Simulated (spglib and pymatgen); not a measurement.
Ba3CaIr2O9 in P-3m1

Space group P-3m1 (No. 164); a = 5.8371 Å, b = 5.8371 Å, c = 7.1808 Å, α = 90.00°, β = 90.00°, γ = 120.00°

| atom | site | symmetry | x | y | z |
|---|---|---|---|---|---|
| Ba | 2d | 3m. | 0.6667 | 0.3333 | 0.3346 |
| Ba | 1a | -3m. | 0.0000 | 0.0000 | 0.0000 |
| Ca | 1b | -3m. | 0.0000 | 0.0000 | 0.5000 |
| Ir | 2d | 3m. | 0.3333 | 0.6667 | 0.1590 |
| O | 6i | .m. | 0.1786 | 0.3572 | 0.3143 |
| O | 3e | .2/m. | 0.0000 | 0.5000 | 0.0000 |

Task: Expand the sites to the full conventional cell.

Result: 15 atoms, in fractional coordinates:

```tsv
atom	x	y	z
Ba	0.3333	0.6667	0.6654
Ba	0.6667	0.3333	0.3346
Ba	0.0000	0.0000	0.0000
Ca	0.0000	0.0000	0.5000
Ir	0.3333	0.6667	0.1590
Ir	0.6667	0.3333	0.8410
O	0.1786	0.3572	0.3143
O	0.1786	0.8214	0.3143
O	0.3572	0.1786	0.6857
O	0.6428	0.8214	0.3143
O	0.8214	0.1786	0.6857
O	0.8214	0.6428	0.6857
O	0.0000	0.5000	0.0000
O	0.5000	0.0000	0.0000
O	0.5000	0.5000	0.0000
```

The structure is the DFT-relaxed one (GGA, GGA+U or r2SCAN) of Materials Project entry mp-13369. (spglib and pymatgen; tolerance 0.01 Å.)
